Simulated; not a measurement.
This concerns the energy of the reaction as written. Reaction: cell B + 20 B (R-3m) + 10 N2 (gas) → cell A. A negative value means that the right-hand side lies lower.

Cell A: a slab of composition Au12B24C8N24, 68 atoms, hexagonal cell of 5.00 Å (21.6 Å²), symmetry P3 within 0.02 Å, 30.7 Å thick under 16 Å of vacuum, in-plane vectors held at the given values, so it may be strained; planes from bottom to top: Au3 × 4 | B4N4 × 6 | C8, its two faces unlike (dipole correction applied), in eight parts with no bond between them, 3.6 Å apart at the widest; a model cell; spin state with PBE: run without spin, k-point mesh 5×5×1.
```yaml
crystal:
  lattice:
    - [4.99696, 0.00000, 0.00000]
    - [-2.49848, 4.32749, 0.00000]
    - [0.00000, 0.00000, 46.24677]
  atoms:
    - { symbol: Au, position: [0.00000, 0.00000, 0.16854] }
    - { symbol: Au, position: [0.33333, 0.00007, 0.22081] }
    - { symbol: Au, position: [0.33354, 0.33370, 0.27208] }
    - { symbol: Au, position: [0.00000, 0.00000, 0.32399] }
    - { symbol: Au, position: [0.66667, 0.33333, 0.16853] }
    - { symbol: Au, position: [0.99993, 0.33326, 0.22081] }
    - { symbol: Au, position: [0.00017, 0.66646, 0.27208] }
    - { symbol: Au, position: [0.66667, 0.33333, 0.32420] }
    - { symbol: Au, position: [0.33333, 0.66667, 0.16857] }
    - { symbol: Au, position: [0.66674, 0.66667, 0.22081] }
    - { symbol: Au, position: [0.66630, 0.99983, 0.27208] }
    - { symbol: Au, position: [0.33333, 0.66667, 0.32438] }
    - { symbol: B, position: [0.16655, 0.33309, 0.39532] }
    - { symbol: N, position: [0.33326, 0.16663, 0.39554] }
    - { symbol: N, position: [0.16667, 0.33334, 0.46736] }
    - { symbol: B, position: [0.33334, 0.16667, 0.46736] }
    - { symbol: B, position: [0.16667, 0.33333, 0.53938] }
    - { symbol: N, position: [0.33333, 0.16667, 0.53939] }
    - { symbol: N, position: [0.16667, 0.33333, 0.61068] }
    - { symbol: B, position: [0.33333, 0.16667, 0.61068] }
    - { symbol: B, position: [0.16667, 0.33333, 0.68252] }
    - { symbol: N, position: [0.33333, 0.16667, 0.68252] }
    - { symbol: N, position: [0.16667, 0.33333, 0.75455] }
    - { symbol: B, position: [0.33333, 0.16667, 0.75453] }
    - { symbol: C, position: [0.16667, 0.33333, 0.83159] }
    - { symbol: C, position: [0.33333, 0.16667, 0.83158] }
    - { symbol: B, position: [0.16654, 0.83345, 0.39532] }
    - { symbol: N, position: [0.33333, 0.66667, 0.39523] }
    - { symbol: N, position: [0.16667, 0.83333, 0.46736] }
    - { symbol: B, position: [0.33333, 0.66667, 0.46737] }
    - { symbol: B, position: [0.16667, 0.83333, 0.53938] }
    - { symbol: N, position: [0.33333, 0.66667, 0.53939] }
    - { symbol: N, position: [0.16667, 0.83333, 0.61068] }
    - { symbol: B, position: [0.33333, 0.66667, 0.61068] }
    - { symbol: B, position: [0.16667, 0.83333, 0.68252] }
    - { symbol: N, position: [0.33333, 0.66667, 0.68252] }
    - { symbol: N, position: [0.16667, 0.83333, 0.75455] }
    - { symbol: B, position: [0.33333, 0.66667, 0.75453] }
    - { symbol: C, position: [0.16667, 0.83333, 0.83159] }
    - { symbol: C, position: [0.33333, 0.66667, 0.83158] }
    - { symbol: B, position: [0.66667, 0.33333, 0.39532] }
    - { symbol: N, position: [0.83337, 0.16663, 0.39554] }
    - { symbol: N, position: [0.66667, 0.33333, 0.46737] }
    - { symbol: B, position: [0.83333, 0.16667, 0.46736] }
    - { symbol: B, position: [0.66667, 0.33333, 0.53938] }
    - { symbol: N, position: [0.83333, 0.16667, 0.53939] }
    - { symbol: N, position: [0.66667, 0.33333, 0.61068] }
    - { symbol: B, position: [0.83333, 0.16667, 0.61068] }
    - { symbol: B, position: [0.66667, 0.33333, 0.68252] }
    - { symbol: N, position: [0.83333, 0.16667, 0.68252] }
    - { symbol: N, position: [0.66667, 0.33333, 0.75455] }
    - { symbol: B, position: [0.83333, 0.16667, 0.75453] }
    - { symbol: C, position: [0.66667, 0.33333, 0.83159] }
    - { symbol: C, position: [0.83333, 0.16667, 0.83158] }
    - { symbol: B, position: [0.66691, 0.83346, 0.39532] }
    - { symbol: N, position: [0.83337, 0.66674, 0.39554] }
    - { symbol: N, position: [0.66666, 0.83333, 0.46736] }
    - { symbol: B, position: [0.83333, 0.66666, 0.46736] }
    - { symbol: B, position: [0.66667, 0.83333, 0.53938] }
    - { symbol: N, position: [0.83333, 0.66667, 0.53939] }
    - { symbol: N, position: [0.66667, 0.83333, 0.61068] }
    - { symbol: B, position: [0.83333, 0.66667, 0.61068] }
    - { symbol: B, position: [0.66667, 0.83333, 0.68252] }
    - { symbol: N, position: [0.83333, 0.66667, 0.68252] }
    - { symbol: N, position: [0.66667, 0.83333, 0.75455] }
    - { symbol: B, position: [0.83333, 0.66667, 0.75453] }
    - { symbol: C, position: [0.66667, 0.83333, 0.83159] }
    - { symbol: C, position: [0.83333, 0.66667, 0.83158] }
```

Cell B: a slab of composition Au12B4C8N4, 28 atoms, hexagonal cell of 5.00 Å (21.6 Å²), symmetry P3 within 0.02 Å, 14.0 Å thick under 16 Å of vacuum, in-plane vectors held at the given values, so it may be strained; planes from bottom to top: Au3 × 4 | B4N4 | C8, its two faces unlike (dipole correction applied), in three parts with no bond between them, 3.5 Å apart at the widest; a model cell; spin state with PBE: run without spin, k-point mesh 5×5×1.
```yaml
crystal:
  lattice:
    - [4.99696, 0.00000, 0.00000]
    - [-2.49848, 4.32749, 0.00000]
    - [0.00000, 0.00000, 29.59677]
  atoms:
    - { symbol: Au, position: [0.00000, 0.00000, 0.26326] }
    - { symbol: Au, position: [0.33333, 0.00005, 0.34491] }
    - { symbol: Au, position: [0.33351, 0.33368, 0.42504] }
    - { symbol: Au, position: [0.00000, 0.00000, 0.50618] }
    - { symbol: Au, position: [0.66667, 0.33333, 0.26325] }
    - { symbol: Au, position: [0.99995, 0.33328, 0.34491] }
    - { symbol: Au, position: [0.00017, 0.66649, 0.42504] }
    - { symbol: Au, position: [0.66667, 0.33333, 0.50648] }
    - { symbol: Au, position: [0.33333, 0.66667, 0.26329] }
    - { symbol: Au, position: [0.66672, 0.66667, 0.34491] }
    - { symbol: Au, position: [0.66632, 0.99983, 0.42504] }
    - { symbol: Au, position: [0.33333, 0.66667, 0.50674] }
    - { symbol: B, position: [0.16657, 0.33313, 0.61764] }
    - { symbol: N, position: [0.33328, 0.16664, 0.61800] }
    - { symbol: C, position: [0.16666, 0.33333, 0.73627] }
    - { symbol: C, position: [0.33334, 0.16667, 0.73628] }
    - { symbol: B, position: [0.16656, 0.83343, 0.61764] }
    - { symbol: N, position: [0.33333, 0.66667, 0.61754] }
    - { symbol: C, position: [0.16666, 0.83334, 0.73627] }
    - { symbol: C, position: [0.33333, 0.66667, 0.73627] }
    - { symbol: B, position: [0.66667, 0.33333, 0.61761] }
    - { symbol: N, position: [0.83336, 0.16664, 0.61800] }
    - { symbol: C, position: [0.66667, 0.33333, 0.73628] }
    - { symbol: C, position: [0.83333, 0.16667, 0.73628] }
    - { symbol: B, position: [0.66687, 0.83344, 0.61764] }
    - { symbol: N, position: [0.83336, 0.66672, 0.61800] }
    - { symbol: C, position: [0.66667, 0.83334, 0.73627] }
    - { symbol: C, position: [0.83333, 0.66666, 0.73628] }
```

Reference: B (R-3m), 12 atoms in the cell, k-point mesh 8×8×8 on the run's own vectors. Conventional cell: a = 4.8607 Å, b = 4.8607 Å, c = 12.4614 Å, α = 90.00°, β = 90.00°, γ = 120.00°.

Reference: an isolated N2 molecule (singlet) in a box of 11 × 11 × 13 Å.

All numbers come from an electronic-structure code, plane waves with PAW, its PAW set soft_1, cutoff 420 eV, 500 eV for r2SCAN. The structures are at rest with PBE+D3(BJ), within the held lattices; other levels are single points on them. Neutral cells; Fermi-Dirac smearing of at most 0.05 eV in the solids, energies taken to zero width. The lattices are those relaxed with PBE+D3(BJ) or held as stated, so at other levels the solids can be strained, which adds to the spread. Larger cells are relaxed from a start prepared with the learned potential CHGNet, on a coarser mesh till forces fall under 0.03 eV/Å, which some starts already meet. A dispersion term (D3(BJ), or D4 for r2SCAN) was computed beside these levels and is taken off wherever the name lacks it. Space groups of crystals are read within 0.01 Å. No zero-point or thermal terms. Cells are local rest points, mostly with their start's symmetry. The runs are scalar-relativistic, without spin-orbit coupling. No correction for cell size. Cell A has symmetry P3 within 0.02 Å and got no random move, so less symmetric positions, which may lie lower, weren't tried. Cell B has symmetry P3 within 0.02 Å and got no random move, so less symmetric positions, which may lie lower, weren't tried.

Problem. What value does r2SCAN give?

Solution. -55.31 eV, for cell B + 20 B (R-3m) + 10 N2 (gas) → cell A.

Problem. What do the other levels give, and how wide is the spread?

Solution. 
```csv
Functional,value (eV),less r2SCAN
PBE,-49.59,5.72
PBE+D3(BJ),-50.93,4.38
r2SCAN+D4,-56.21,-0.90
```

The levels shown span 6.62 eV, from r2SCAN+D4 (-56.21) to PBE (-49.59).
